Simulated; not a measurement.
System: C₃H₉O, charge 1, singlet. C3H9O+ (SMILES CC(C)[OH2+]).
B3LYP-D3(BJ)/def2-TZVP minimum from the program:
```xyz
13

O      0.0904     1.3779    -0.1878
C     -0.0098    -0.1300     0.4020
H      0.9181     1.8348     0.0488
H     -0.0018     0.0484     1.4756
C     -1.3228    -0.6386    -0.1053
C      1.2295    -0.8049    -0.0967
H     -1.3337    -0.7092    -1.1924
H      1.2384    -0.8768    -1.1838
H     -2.1655    -0.0382     0.2409
H      2.1405    -0.3188     0.2554
H     -1.4601    -1.6426     0.3030
H      1.2325    -1.8181     0.3120
H     -0.6726     1.9384     0.0434
```
Charge +1, spin multiplicity 1.

Total energies in cc-pVDZ, 26 correlated electrons, 4 frozen orbitals. Open shells are spin-unrestricted; no spin-orbit coupling. Correlated methods leave the cores frozen. No relativity.

| method | program | energy (Eh) | minus CCSDT(Q) (mEh) |
|---|---|---|---|
| HF | unnamed code | -193.45769 | 693.00 |
| MP2 | unnamed code | -194.07777 | 72.92 |
| CCSD | unnamed code | -194.13099 | 19.70 |
| CCSD(T) | unnamed code | -194.14856 | 2.14 |
| CCSDT(Q) | unnamed code | -194.15070 | 0.00 |

Rough core times of the program's runs on a shared machine: CCSD(T) under 20 s, CCSDT(Q) 60 min.
